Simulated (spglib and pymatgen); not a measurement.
```cif
data_Er4O4Te2
_chemical_formula_sum 'Er4 Te2 O4'
_space_group_name_H-M_alt 'I4/mmm'
_space_group_IT_number 139
_space_group_name_Hall '-I 4 2'
_cell_length_a 3.87397
_cell_length_b 3.87397
_cell_length_c 12.31080
_cell_angle_alpha 90.000
_cell_angle_beta 90.000
_cell_angle_gamma 90.000
loop_
_atom_site_label
_atom_site_type_symbol
_atom_site_symmetry_multiplicity
_atom_site_Wyckoff_symbol
_atom_site_fract_x
_atom_site_fract_y
_atom_site_fract_z
_atom_site_occupancy
Er1 Er 4 e 0.00000 0.00000 0.33639 1
Te1 Te 2 a 0.00000 0.00000 0.00000 1
O1 O 4 d 0.00000 0.50000 0.25000 1
```

Question: Describe the stacking of atomic layers parallel to (100) and the surface mesh of an ideal cut.

Answer: Surface mesh 3.874 Å × 12.311 Å, angle 90.0°, area 47.69 Å². The stacking repeats (up to a lateral shift) every 1.937 Å. Layers (atoms within 0.1 Å grouped), per mesh:

```csv
layer,height (Å),atoms,formal charge,gap to next (Å)
1,0.00,Er2 O2 Te,0,1.94
```

With formal charges Er +3, Te -2, O -2: every layer is neutral, Tasker type I (non-polar).

Structure: Materials Project mp-1178355, relaxed with DFT. By spglib and pymatgen, symprec 0.01 Å.
